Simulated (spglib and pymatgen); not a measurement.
Hf$_{2}$Os: one structure

Hf2Os: cubic, a = 12.2873 Å, b = 12.2873 Å, c = 12.2873 Å, α = 90.00°, β = 90.00°, γ = 90.00°.

Problem. Give the spacings of the planes (-1 3 0) and (3 -2 3) and the angle between them.

Solution. d(-1 3 0) = 3.886 Å, d(3 -2 3) = 2.620 Å, angle between normals 127.4°; both lie in the zone [9 3 -7].

Problem. Compute d for (1 -1 3) and (232) and their interplanar angle.

Solution. d(1 -1 3) = 3.705 Å, d(232) = 2.980 Å, angle between normals 68.6°; both lie in the zone [-11 4 5].

Problem. Give the spacings of the planes (310) and (3 -1 3) and the angle between them.

Solution. d(310) = 3.886 Å, d(3 -1 3) = 2.819 Å, angle between normals 54.5°; both lie in the zone [1 -3 -2].

The structure is the DFT-relaxed one (GGA, GGA+U or r2SCAN) of Materials Project entry mp-1191415. Analysis: spglib and pymatgen, 0.01 Å.
